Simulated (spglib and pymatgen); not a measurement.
Space group P2₁/m (No. 11); a = 6.565 Å, b = 5.913 Å, c = 7.259 Å, α = γ = 90.00°, β = 113.67°

```json
[
 {"atom": "Rb", "site": "2e", "symmetry": "m", "x": "0.0785", "y": "0.2500", "z": "0.2123"},
 {"atom": "Y", "site": "2e", "symmetry": "m", "x": "0.3914", "y": "0.2500", "z": "0.8196"},
 {"atom": "Be", "site": "2e", "symmetry": "m", "x": "0.2327", "y": "0.7500", "z": "0.4644"},
 {"atom": "F", "site": "4f", "symmetry": "1", "x": "0.7586", "y": "0.0360", "z": "0.4049"},
 {"atom": "F", "site": "2e", "symmetry": "m", "x": "0.5694", "y": "0.2500", "z": "0.6011"},
 {"atom": "F", "site": "4f", "symmetry": "1", "x": "0.3244", "y": "0.5010", "z": "0.0310"},
 {"atom": "F", "site": "2e", "symmetry": "m", "x": "0.0063", "y": "0.7500", "z": "0.2723"}
]
```

Problem. Decompose the zone-centre vibrations into irreducible representations and say which are IR or Raman active.

Solution. Point group 2/m, 18 atoms in the primitive cell, 54 modes. Γ = 16Ag + 11Bg + 11Au + 16Bu. Acoustic: Au + 2Bu. IR active: 10Au + 14Bu. Raman active: 16Ag + 11Bg. Silent: none. (Labels as in phonopy's character tables, standard setting.)

Structure: Materials Project mp-1209088, relaxed with DFT. (spglib and pymatgen; tolerance 0.01 Å.)
